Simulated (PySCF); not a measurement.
Gas-phase reaction: 2 C2HF5 + CH3 ⇌ 5 CHF2

Method: PySCF energies (xtb for GFN2) plus ideal-gas RRHO corrections (1 bar). † marks an energy on the PBE0/def2-TZVP geometry and frequencies; other levels use their own. MP2 and CCSD(T) freeze the core. Open shells (unrestricted): CH3 (multiplicity 2), CHF2 (multiplicity 2); the rest are closed-shell singlets. GFN2 has no spin-polarisation term. CHF2: computed as isolated molecules; such fragments, hydroxides, amides, oligomers or adducts are transient or little studied in the gas. MP2 isn't extrapolated to the basis-set limit; its ΔH°(298 K) is 892.7 kJ in def2-SVP and 879.9 kJ in def2-TZVPP. CCSD(T) isn't extrapolated to the basis-set limit. The harmonic model lacks anharmonicity and excited electronic states, which grow with temperature; levels with a mode under 35 cm⁻¹ are left out. Internal rotation in C2HF5 is treated as a harmonic vibration of one conformer, which makes the entropy rough.

```json
[
 {"level": "CCSD(T)/def2-SVP†", "ΔE electronic, kJ": "890", "ΔH°(298 K), kJ": "871", "ΔS°(298 K), J/K": "419", "ΔG°(1600 K), kJ": "237"},
 {"level": "GFN2-xTB", "ΔE electronic, kJ": "880", "ΔH°(298 K), kJ": "860", "ΔS°(298 K), J/K": "405", "ΔG°(1600 K), kJ": "246"},
 {"level": "M06-2X/def2-TZVP†", "ΔE electronic, kJ": "871", "ΔH°(298 K), kJ": "851", "ΔS°(298 K), J/K": "419", "ΔG°(1600 K), kJ": "217"},
 {"level": "MP2/def2-SVP†", "ΔE electronic, kJ": "912", "ΔH°(298 K), kJ": "893", "ΔS°(298 K), J/K": "419", "ΔG°(1600 K), kJ": "258"},
 {"level": "ωB97M-V/def2-TZVP†", "ΔE electronic, kJ": "889", "ΔH°(298 K), kJ": "870", "ΔS°(298 K), J/K": "419", "ΔG°(1600 K), kJ": "235"}
]
```
ΔH° is lowest at M06-2X/def2-TZVP† and highest at MP2/def2-SVP†. No reference value is set beside these.
